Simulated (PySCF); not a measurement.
Gas-phase reaction: 2 AlCl₃.H₂O → 2 AlCl₂OH + H₂ + 2 Cl

Method: PySCF energies plus ideal-gas RRHO corrections (1 bar). † marks an energy on the PBE0/def2-TZVP geometry and frequencies; other levels use their own. CCSD(T) freezes the core. 6-31G* has spherical d functions here. Open shells (unrestricted): Cl (multiplicity 2, electronic degeneracy 6); the rest are closed-shell singlets. Spin-orbit splitting is ignored; it lowers the true energy and changes the entropy of Cl. B3LYP is the form with VWN-RPA correlation. Adducts (AlCl₃.H₂O) have no counterpoise correction, and HF, PBE, BLYP, B3LYP and PBE0 lack dispersion. AlCl₃.H₂O, AlCl₂OH: computed as isolated molecules; such fragments, hydroxides, amides, oligomers or adducts are transient or little studied in the gas. CCSD(T) isn't extrapolated to the basis-set limit; its ΔH°(298 K) is 667.7 kJ in def2-SVP and 656.1 kJ in def2-TZVPP. The harmonic model lacks anharmonicity and excited electronic states, which grow with temperature; levels with a mode under 35 cm⁻¹ are left out. Soft modes under 120 cm⁻¹ make the harmonic entropy rough for AlCl₃.H₂O.

ΔH° and ΔS° at 298 K: B3LYP/6-31G* 633 kJ, 363 J/K; BLYP/def2-TZVP† 584 kJ, 359 J/K; CCSD(T)/def2-TZVPP† 656 kJ, 359 J/K; HF/6-31G* 523 kJ, 359 J/K.

Q: With the heat capacities included, give log10 K (1 bar) at 1000, 1400, 1800, 2000, 2500 K from B3LYP/6-31G*, BLYP/def2-TZVP†, CCSD(T)/def2-TZVPP†, HF/6-31G*.

A: 
```tsv
T (K)	B3LYP/6-31G*	BLYP/def2-TZVP†	CCSD(T)/def2-TZVPP†	HF/6-31G*
1000	-14.1	-11.7	-15.5	-8.5
1400	-4.7	-3.1	-5.8	-0.7
1800	0.5	1.7	-0.4	3.5
2000	2.3	3.4	1.5	5.0
2500	5.5	6.3	4.8	7.7
```
